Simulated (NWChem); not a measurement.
# C₃H₇FSi; SMILES C/C=C/[SiH2]F

```xyz
12

C      0.2849    -2.9144    -0.0177
C     -0.0843    -1.4935    -0.3299
C      0.0315    -0.4461     0.5042
Si    -0.4946     1.2589     0.0081
F      0.7793     2.2544    -0.1189
H      0.6756    -3.0184     0.9995
H      1.0449    -3.2817    -0.7206
H     -0.5847    -3.5768    -0.1250
H     -0.4812    -1.3273    -1.3341
H      0.4333    -0.6292     1.5035
H     -1.4084     1.8644     1.0132
H     -1.1622     1.1789    -1.3187
```
Atoms are numbered in this order, from 1.

Program: NWChem. Pople sets run with spherical d functions. Geometry: optimised at B3LYP/6-31G* (spherical d). Level BLYP/6-31G*: single points from the atomic guess with DIIS by default; each run changes one setting, and all converged runs end within 0.3 mHa of each other. cgmin counts macro-iterations, each dearer than a DIIS step.

```tsv
setting	SCF iterations
defaults	10
70 % damping for 30 cycles	31
DIIS on 3 Fock matrices	10
DIIS on 20 Fock matrices	9
quadratically convergent solver (cgmin)	5
level shift of 0.5 Ha throughout	12
```
